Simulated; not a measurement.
Output of an unnamed-code run (abridged):

```
WARN basis.ecutwfc = 420 eV, the default
WARN dft: RAYON_NUM_THREADS=1 ignored (pool sized by the plan → 1); use --threads N
Pseudopotentials: kind: paw
Pseudopotential: Al, paw, valence charge 3
Pseudopotential: Cu, paw, valence charge 19
Crystal: 6 atoms, lattice volume = 88.368 Å³
Basis set: ecut = 420 eV, 1705 PW (Γ), exchange–correlation on 72×72×72 points (8 copies of the dense FFT grid, shifted against one another)
Bands: 31, of which v1, the nominal top of the filled ones, is band 25 counted from 1 (24 counted from 0)
Symmetry: 16 space group operations
Space group: I4/mcm (ITA 140), of the structure as read, at distance tolerance 4.5e-5 Å
k-points: 40 of 343
Initial density: superposition of atomic densities (chi_scale 0.1, normalization cell, long waves kept (reshape's long-wave potential 0.00 eV rms))
Initial wavefunctions: pseudopotential atomic-orbital guess
Eigensolver: davidson
Functional: x = pbe(κ = 0.804, μ = 0.2195149727645171), c = pbe(β = 0.06672455060314922)
SCF iter   1: F=—  HF=-15408.712963 eV  |F-HF|=—  |Δ(HF+E_count)|=         —  Δρ=3.59e-1  dr2=8.54e1  ethr=3.10e-3  ⟨swp⟩=7.5  Hψ=5927  notcnv=0
all-band conjugate gradients solve this SCF's bands
preconditioner: auto → Kerker (q_TF=auto, 2.481 Å⁻¹)
SCF iter   2: F=—  HF=-15402.708456 eV  |F-HF|=—  |Δ(HF+E_count)|=    6.00e0  S|Δr|=    0.00e0  Δρ=1.07e-1  dr2=9.87e0  ethr=3.10e-3  ⟨swp⟩=2.3  Hψ=2780  notcnv=0  defer=44
SCF iter   3: F=—  HF=-15401.690233 eV  |F-HF|=—  |Δ(HF+E_count)|=    1.02e0  S|Δr|=    0.00e0  Δρ=5.23e-2  dr2=2.70e0  ethr=3.10e-3  ⟨swp⟩=2.0  Hψ=1737  notcnv=0  defer=41
SCF iter   4: F=—  HF=-15401.399841 eV  |F-HF|=—  |Δ(HF+E_count)|=   2.90e-1  S|Δr|=    0.00e0  Δρ=1.59e-2  dr2=3.59e-1  ethr=3.10e-3  ⟨swp⟩=2.2  Hψ=1815  notcnv=0  defer=41
SCF iter   5: F=—  HF=-15401.348932 eV  |F-HF|=—  |Δ(HF+E_count)|=   5.09e-2  S|Δr|=    0.00e0  Δρ=1.46e-3  dr2=2.83e-3  ethr=7.18e-4  ⟨swp⟩=2.4  Hψ=2180  notcnv=0  defer=43
SCF iter   6: F=—  HF=-15401.350789 eV  |F-HF|=—  |Δ(HF+E_count)|=   1.86e-3  S|Δr|=    0.00e0  Δρ=7.03e-4  dr2=7.72e-4  ethr=5.65e-6  ⟨swp⟩=2.0  Hψ=2092  notcnv=0  defer=43
SCF iter   7: F=—  HF=-15401.350593 eV  |F-HF|=—  |Δ(HF+E_count)|=   1.97e-4  S|Δr|=    0.00e0  Δρ=1.27e-4  dr2=1.66e-5  ethr=1.54e-6  ⟨swp⟩=2.1  Hψ=1762  notcnv=0  defer=43
SCF iter   8: F=—  HF=-15401.350579 eV  |F-HF|=—  |Δ(HF+E_count)|=   1.39e-5  S|Δr|=    0.00e0  Δρ=1.84e-5  dr2=2.42e-7  ethr=3.31e-8  ⟨swp⟩=2.0  Hψ=2193  notcnv=0  defer=43
SCF iter   9: F=-15401.350580 eV  HF=-15401.350580 eV  |F-HF|=7.21e-9  |Δ(HF+E_count)|=   1.79e-6  S|Δr|=    0.00e0  Δρ=4.95e-6  dr2=1.67e-8  ethr=2.00e-10  ⟨swp⟩=9.1  Hψ=5285  notcnv=0
SCF 1 converged in 9 iterations: F = -15401.350580 eV  dr2 = 1.67e-8
SCF converged after 9 iterations
Stability not checked (fill_not_monotonic)
Free energy (F): -15401.350580 eV
Harris-Foulkes:  -15401.350580 eV  (|F-HF|=7.21e-9)
Internal energy: -15401.358600 eV  (E = F + TS)
E sigma→0 (E₀):  -15401.353254 eV
Entropy (-TS):   0.008020 eV (1.337 meV/atom)
Fermi energy:    10.444967 eV
--- Per-component energies (eV) ---
  E_band       = -930.663672
  E_kinetic    = 617.138110
  E_local      = -13349.652423  (includes V_loc(G=0)·N_el)
  E_nonlocal   = 1805.450609
  E_hartree    = 5887.551238
  E_xc         = -291.438331
  E_vxc        = -298.500503  (∫ρ·V_xc dr)
  E_paw        = -5498.317999  (= ΣΔE_a)
  E_vpaw       = -1480.218092  (= ΣTr[D̂ρ^β])
  E_aug_tail   = 0.001919  (compensation charges beyond the density's cutoff)
  E_ewald      = -4572.091723
  E_smearing   = 0.008020  (= −TS)
  E_closure    = -0.000000  (closes the sum)
  Σ components = -15401.350580   (vs F -15401.350580, Δ=0.00e0)
--- Forces (eV/Å), atoms counted from 1 ---
  atom   1  Al    -0.04582761     0.04582761     0.00000000
  atom   2  Al     0.04582761    -0.04582761     0.00000000
  atom   3  Al    -0.04582761    -0.04582761     0.00000000
  atom   4  Al     0.04582761     0.04582761     0.00000000
  atom   5  Cu    -0.00000000     0.00000000     0.00000000
  atom   6  Cu    -0.00000000    -0.00000000     0.00000000
  max |Σ_I F_I| component: 1.56e-17 eV/Å
--- Stress (GPa, compression-positive) ---
        0.336821       0.000000      -0.000000
        0.000000       0.336821      -0.000000
        0.000000      -0.000000       3.422337
  P = ⅓ Tr σ = 1.3653 GPa (13.653 kbar)
  The stress holds the Pulay correction. Without it, at fixed plane waves, as pw.x and ABINIT print it: P = 1.3150 GPa
--- Band table (eV; the first three rows and the last of 40) ---
  k-point 0: bands = ["-103.3287", "-103.3185", "-60.7065", "-60.7065", "-60.6968", "-60.6968", "-60.6887", "-60.5826", "-0.4388", "5.0308", "5.2590", "5.2621", "5.2621", "6.1902", "6.3418", "6.6453", "6.9602", "7.2345", "7.2345", "7.3958", [...]
  k-point 1: bands = ["-103.3287", "-103.3185", "-60.7065", "-60.7065", "-60.6968", "-60.6967", "-60.6887", "-60.5826", "-0.2716", "4.7024", "5.2251", "5.2347", "5.3143", "6.1000", "6.3702", "6.4937", "6.5641", "6.8262", "7.2331", "7.2345", [...]
  k-point 2: bands = ["-103.3288", "-103.3185", "-60.7065", "-60.7065", "-60.6968", "-60.6967", "-60.6887", "-60.5826", "0.2261", "3.5004", "5.1444", "5.3069", "5.4498", "5.9540", "6.1509", "6.2704", "6.4489", "6.7481", "7.2301", "7.2346", "8.0442", [...]
  k-point 39: bands = ["-103.3288", "-103.3185", "-60.7066", "-60.7066", "-60.6967", "-60.6967", "-60.6887", "-60.5826", "2.4762", "3.4570", "3.5902", "4.4464", "5.1461", "5.4563", "5.5563", "6.0242", "6.0869", "6.2946", "6.3082", "6.6155", [...]
```

The structure:

```xyz
6
Lattice="-3.0253 3.0253 2.4138 3.0253 -3.0253 2.4138 3.0253 3.0253 -2.4138" Properties=species:S:1:pos:R:3 pbc="T T T"
Al     0.9597     2.0656     2.4138
Al     2.0656     0.9597     0.0000
Al     0.9597     3.9850     0.0000
Al     2.0656    -0.9597     2.4138
Cu     0.0000     0.0000     1.2069
Cu     0.0000     0.0000     3.6207
```

Problem. What input produced this log?

Solution. Other spellings and defaults could give the same log, and not every line can be read from it. The input that was run (DFT, PBE, plane waves, PAW files):

Input for the unnamed code:
```yaml
# Al2Cu
crystal:
  lattice:
    - [-3.02529000, 3.02529000, 2.41379100]
    - [3.02529000, -3.02529000, 2.41379100]
    - [3.02529000, 3.02529000, -2.41379100]
  atoms:
    - { symbol: Al, position: [0.84139000, 0.65861000, 0.50000000] }
    - { symbol: Al, position: [0.15861000, 0.34139000, 0.50000000] }
    - { symbol: Al, position: [0.65861000, 0.15861000, 0.81722000] }
    - { symbol: Al, position: [0.34139000, 0.84139000, 0.18278000] }
    - { symbol: Cu, position: [0.25000000, 0.25000000, 0.00000000] }
    - { symbol: Cu, position: [0.75000000, 0.75000000, 0.00000000] }
kpoints:
  mp_grid: { grid: [7, 7, 7] }
hamiltonian:
  xc: pbe
  pseudopotentials: { paw: { folder: ./paw }, kind: paw }
scf:
  occupations: { method: cold, width: 0.136 }
output:
  forces: true
  eigenvalues: true
  stress: true
```

The starting cell comes from a database of computed structures (which also holds hypothetical and non-ambient phases and stackings), without a prior relaxation at this level. Its lattice was rescaled by a random factor within 2.5 % of one. Spin polarisation is off. The unnamed code's pressure includes its estimate of the finite-basis (Pulay) stress.

The unnamed code is a quantum-chemistry and plane-wave program.
